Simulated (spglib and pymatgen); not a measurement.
Simulated powder pattern, Cu Kα1, λ = 1.54056 Å (kinematic, ideal powder, no thermal factors, no anomalous dispersion; the 14 strongest lines at most, above 1 %, up to 2θ = 90°):

| 2θ (°) | I/Imax (%) |
|---|---|
| 9.41 | 19 |
| 20.87 | 19 |
| 23.63 | 54 |
| 28.51 | 20 |
| 28.83 | 74 |
| 28.98 | 100 |
| 30.82 | 28 |
| 30.85 | 33 |
| 42.34 | 17 |
| 42.47 | 17 |
| 44.17 | 25 |
| 50.67 | 20 |
| 53.55 | 17 |
| 53.80 | 18 |

Task: Pick the candidate that matches the pattern.
A) Bi3ClO4, C2/c (No. 15), a = 19.6056 Å, b = 5.7981 Å, c = 5.7923 Å, α = γ = 90.00°, β = 106.77°
B) Ba4Cl6O, P6₃mc (No. 186), a = b = 10.0627 Å, c = 7.6385 Å, α = β = 90.00°, γ = 120.00°
C) FeBiO3, Pnma (No. 62), a = 5.6764 Å, b = 7.7967 Å, c = 5.4363 Å, α = β = γ = 90.00°
D) Bi2TeO6, Cmce (No. 64), a = 5.3722 Å, b = 16.6139 Å, c = 5.3831 Å, α = β = γ = 90.00°

Result: A, Bi3ClO4, C2/c (No. 15), a = 19.6056 Å, b = 5.7981 Å, c = 5.7923 Å, α = γ = 90.00°, β = 106.77°

Other candidates: FeBiO3, DFT-relaxed, Materials Project mp-645159; Ba4Cl6O, DFT-relaxed, Materials Project mp-23063; Bi2TeO6, DFT-relaxed, Materials Project mp-27251.

Coordinates from mp-29558 of the Materials Project (computed, not measured). Worked out with spglib and pymatgen to 0.01 Å.
